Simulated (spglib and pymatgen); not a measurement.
```yaml
crystal:
  lattice:
    - [3.93545, -1.97348, 0.00000]
    - [3.93545, 1.97348, 0.00000]
    - [-3.47250, 0.00000, 7.31390]
  atoms:
    - { symbol: Cr, position: [0.00000, 0.00000, 0.00000] }
    - { symbol: I, position: [0.27636, 0.27636, 0.77674] }
    - { symbol: I, position: [0.72364, 0.72364, 0.22326] }
```

Task: Give the reciprocal lattice vectors (with 2π) and the volume of the Brillouin zone.

Result: rows in 1/Å:
```
 0.7983  -1.5919   0.3790
 0.7983   1.5919   0.3790
 0.0000   0.0000   0.8591
```

Zone volume 2.183 Å⁻³.

Task: Reduce the Γ-centred 10×10×5 Monkhorst–Pack mesh by symmetry and time reversal: how many points are left?

Result: 141 of 500.

The structure is the DFT-relaxed one (GGA, GGA+U or r2SCAN) of Materials Project entry mp-27215. By spglib and pymatgen, symprec 0.01 Å.
